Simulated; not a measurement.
## How far to go with the plane-wave cutoff: CaO (I4mm, 2 atoms in the cell)

```
CELL_PARAMETERS angstrom
      0.00000     2.41222     2.41222
      2.41222     0.00000     2.41222
      2.41222     2.41222     0.00000
ATOMIC_POSITIONS crystal
  Ca 0.01036 0.01036 0.98964
  O  0.50000 0.50000 0.50000
```

Method of the run: PBE (plane waves, PAW).

Base settings: basis.ecutwfc = 420 eV; kpoints.mp_grid.grid = 9 9 9; hamiltonian.xc = pbe; hamiltonian.pseudopotentials = {kind: paw} (the program's default PAW files); scf.occupations.method = fermi_dirac; scf.occupations.width = 0.02 eV.

The second cell is the first with its lattice scaled by 0.98.

The mesh stays at the base's, so the ladder's end is converged at best in this setting alone.

The first pressure column holds the program's estimate of the finite-basis (Pulay) stress, which hides part of the cutoff error; the other is without it.

Only quantities that move along the ladder and can be compared are tabulated.

The count of work is k-points × plane waves × bands × iterations; it is no time. 

The starting cell has typed, rounded lattice constants, without a prior relaxation at this level. Its lattice was rescaled by up to half a per cent. One atom was moved a little off its site on purpose.

| basis.ecutwfc | free energy less the last step's (meV/atom) | energy of the compressed cell less the first (meV/atom) | pressure (GPa) | pressure without the Pulay estimate (GPa) | largest difference of a force vector from the last step's (eV/Å) | count of work / last |
|---|---|---|---|---|---|---|
| 145 eV | 14794.19 | 51.46 | -0.47 | -401.89 | 0.516 | 0.047 |
| 170 eV | 8167.04 | -82.96 | -18.78 | -264.58 | 0.091 | 0.057 |
| 190 eV | 5068.91 | -3.08 | -10.04 | -185.12 | 0.289 | 0.071 |
| 210 eV | 3090.68 | 27.82 | 4.73 | -127.25 | 0.141 | 0.076 |
| 230 eV | 1798.96 | 29.45 | 6.29 | -83.44 | 0.018 | 0.082 |
| 250 eV | 985.22 | 56.34 | 3.79 | -51.37 | 0.024 | 0.093 |
| 295 eV | 266.89 | 21.13 | 0.42 | -17.38 | 0.020 | 0.12 |
| 335 eV | 77.41 | 20.96 | 0.45 | -5.97 | 0.004 | 0.14 |
| 380 eV | 15.85 | 20.69 | 0.52 | -1.22 | 0.000 | 0.17 |
| 420 eV | 3.16 | 20.87 | 0.52 | 0.11 | 0.000 | 0.26 |
| 460 eV | 0.83 | 20.84 | 0.53 | 0.47 | 0.000 | 0.29 |
| 505 eV | 0.59 | 20.85 | 0.53 | 0.53 | 0.000 | 0.35 |
| 565 eV | 0.50 | 20.84 | 0.53 | 0.52 | 0.000 | 0.42 |
| 630 eV | 0.36 | 20.83 | 0.53 | 0.52 | 0.000 | 0.46 |
| 735 eV | 0.31 | 20.82 | 0.53 | 0.52 | 0.000 | 0.60 |
| 840 eV | 0.19 | 20.82 | 0.53 | 0.52 | 0.000 | 0.71 |
| 1010 eV | 0.00 | 20.82 | 0.53 | 0.52 | 0.000 | 1.0 |

Coarsest basis.ecutwfc that holds the forces within 0.01 eV/Å of the last step, with all finer ones: 335 eV, at 0.14 of the last step's count of work; the step before is off by 0.020 eV/Å.

Coarsest basis.ecutwfc that holds the free energy within 5 meV/atom of the last step, with all finer ones: 420 eV, at 0.26 of the last step's count of work; the step before is off by 16 meV/atom.

Coarsest basis.ecutwfc that holds the energy of the compressed cell less the first within 0.2 meV/atom of the last step, with all finer ones: 335 eV, at 0.14 of the last step's count of work; the step before is off by 0.32 meV/atom.

The energy difference between the two cells stays within 1 meV/atom of the last step's from 295 eV on, the total only from 460 eV on: much of the error is common to both cells and cancels.

At the lowest cutoff the pressure without the Pulay estimate lies 402 GPa under the last step's, the usual sign of Pulay stress in an incomplete plane-wave basis.

Keys are those of the program.
